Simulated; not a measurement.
Output of an unnamed-code run (abridged):

```
WARN dft: RAYON_NUM_THREADS=1 ignored (pool sized by the plan → 1); use --threads N
Pseudopotentials: kind: paw
Pseudopotential: In, paw, valence charge 13
Pseudopotential: P, paw, valence charge 5
Crystal: 2 atoms, lattice volume = 50.112 Å³
Basis set: ecut = 420 eV, 941 PW (Γ)
Bands: 13, of which v1, the nominal top of the filled ones, is band 9 counted from 1 (8 counted from 0)
Symmetry: 6 space group operations
Space group: R3m (ITA 160), of the structure as read, at distance tolerance 3.7e-5 Å
k-points: 44 of 343 (time reversal used)
PAW frozen core: In, regenerated for the run's functional, and the local potential with it
PAW frozen core: P, regenerated for the run's functional, and the local potential with it
Initial density: superposition of atomic densities (chi_scale 0.1, normalization cell, long waves kept (reshape's long-wave potential 0.00 eV rms))
Initial wavefunctions: pseudopotential atomic-orbital guess
Eigensolver: davidson
Functional: x = slater, c = lda
SCF iter   1: F=—  HF=-6183.841791 eV  |F-HF|=—  |Δ(HF+E_count)|=         —  Δρ=3.25e-2  dr2=7.86e-1  ethr=3.10e-3  ⟨swp⟩=6.4  Hψ=3967  notcnv=0
all-band conjugate gradients solve this SCF's bands
preconditioner: auto → none
SCF iter   2: F=—  HF=-6183.609202 eV  |F-HF|=—  |Δ(HF+E_count)|=   2.33e-1  Δρ=1.52e-2  dr2=9.19e-2  ethr=3.10e-3  ⟨swp⟩=3.4  Hψ=1465  notcnv=0
SCF iter   3: F=—  HF=-6183.588810 eV  |F-HF|=—  |Δ(HF+E_count)|=   2.04e-2  Δρ=5.79e-3  dr2=1.23e-2  ethr=5.11e-4  ⟨swp⟩=2.4  Hψ=955  notcnv=0
SCF iter   4: F=—  HF=-6183.586182 eV  |F-HF|=—  |Δ(HF+E_count)|=   2.63e-3  Δρ=7.07e-4  dr2=1.19e-4  ethr=6.86e-5  ⟨swp⟩=3.1  Hψ=1135  notcnv=0
SCF iter   5: F=—  HF=-6183.586154 eV  |F-HF|=—  |Δ(HF+E_count)|=   2.79e-5  Δρ=1.41e-4  dr2=5.71e-6  ethr=6.58e-7  ⟨swp⟩=2.0  Hψ=966  notcnv=0
SCF iter   6: F=—  HF=-6183.586150 eV  |F-HF|=—  |Δ(HF+E_count)|=   3.76e-6  Δρ=1.86e-5  dr2=1.39e-7  ethr=3.17e-8  ⟨swp⟩=2.8  Hψ=992  notcnv=0
SCF iter   7: F=-6183.586150 eV  HF=-6183.586150 eV  |F-HF|=1.89e-9  |Δ(HF+E_count)|=   1.10e-8  Δρ=1.79e-6  dr2=2.41e-9  ethr=5.56e-10  ⟨swp⟩=7.0  Hψ=2870  notcnv=0
SCF 1 converged in 7 iterations: F = -6183.586150 eV  dr2 = 2.41e-9
SCF converged after 7 iterations
Free energy (F): -6183.586150 eV
Harris-Foulkes:  -6183.586150 eV  (|F-HF|=1.89e-9)
Internal energy: -6183.586150 eV  (E = F + TS)
E sigma→0 (E₀):  -6183.586150 eV
Entropy (-TS):   -0.000000 eV (-0.000 meV/atom)
Fermi energy:    7.119618 eV
--- Per-component energies (eV) ---
  E_band       = -55.620283
  E_kinetic    = 288.720742
  E_local      = -1333.259473  (includes V_loc(G=0)·N_el)
  E_nonlocal   = 363.907347
  E_hartree    = 532.175990
  E_xc         = -213.929780
  E_vxc        = -151.510844  (∫ρ·V_xc dr)
  E_paw        = -4599.202528  (= ΣΔE_a)
  E_vpaw       = -287.830568  (= ΣTr[D̂ρ^β])
  E_aug_tail   = 0.000082  (compensation charges beyond the density's cutoff)
  E_ewald      = -1222.400417
  E_core_change = 0.401886  (= ΣΔE_core)
  E_smearing   = -0.000000  (= −TS)
  E_closure    = -0.000000  (closes the sum)
  Σ components = -6183.586150   (vs F -6183.586150, Δ=0.00e0)
--- Forces (eV/Å), atoms counted from 1 ---
  atom   1  In    -0.25224972    -0.25224972    -0.25224972
  atom   2  P      0.25225288     0.25225288     0.25225288
  max |Σ_I F_I| component: 3.15e-6 eV/Å
--- Stress (GPa, compression-positive) ---
       -0.855487       0.779891       0.779891
        0.779891      -0.855487       0.779891
        0.779891       0.779891      -0.855487
  P = ⅓ Tr σ = -0.8555 GPa (-8.555 kbar)
  The stress holds the Pulay correction. Without it, at fixed plane waves, as pw.x and ABINIT print it: P = -0.8719 GPa
--- Band table (eV; the first three rows and the last of 44) ---
  k-point 0: bands = ["-7.3840", "-7.3549", "-7.3549", "-7.2059", "-7.2059", "-4.7530", "6.7174", "6.8885", "6.8885", "7.3369", "10.7552", "10.7552", "10.8695"]
  k-point 1: bands = ["-7.3919", "-7.3617", "-7.3463", "-7.2059", "-7.2052", "-4.5186", "4.9715", "6.4965", "6.6561", "8.3983", "11.0003", "11.0751", "11.2367"]
  k-point 2: bands = ["-7.4402", "-7.3459", "-7.3306", "-7.2026", "-7.1997", "-3.8811", "2.8266", "6.0608", "6.2410", "8.3644", "11.4252", "11.6725", "12.4142"]
  k-point 43: bands = ["-7.5005", "-7.3090", "-7.2983", "-7.2029", "-7.1965", "-2.8101", "0.9471", "4.7195", "5.6278", "9.2239", "11.1967", "12.1243", "13.8884"]
```

The structure:

```xyz
2
Lattice="0.0000 2.9262 2.9262 2.9262 0.0000 2.9262 2.9262 2.9262 0.0000" Properties=species:S:1:pos:R:3 pbc="T T T"
In     0.0289     0.0289     0.0289
P      1.4631     1.4631     1.4631
```

Problem. Write an input that gives this output.

Solution. Other spellings and defaults could give the same log, and not every line can be read from it. The input that was run (DFT, LDA (PW92), plane waves, PAW files made with PBE):

Input for the unnamed code:
```yaml
# InP
crystal:
  lattice:
    - [0.00000000, 2.92619500, 2.92619500]
    - [2.92619500, 0.00000000, 2.92619500]
    - [2.92619500, 2.92619500, 0.00000000]
  atoms:
    - { symbol: In, position: [0.00493300, 0.00493300, 0.00493300] }
    - { symbol: P, position: [0.25000000, 0.25000000, 0.25000000] }
basis:
  ecutwfc: 420.0 eV
kpoints:
  mp_grid:
    grid: [7, 7, 7]
hamiltonian:
  xc: lda
  pseudopotentials:
    paw: { folder: ./paw }
    kind: paw
scf:
  occupations:
    method: fermi_dirac
    width: 0.02 eV
output:
  forces: true
  eigenvalues: true
  stress: true
```

The starting cell has typed, rounded lattice constants, without a prior relaxation at this level. Its lattice was rescaled by up to half a per cent. One atom was moved a little off its site on purpose. The unnamed code's pressure includes its estimate of the finite-basis (Pulay) stress.

The unnamed code is a first-principles code.
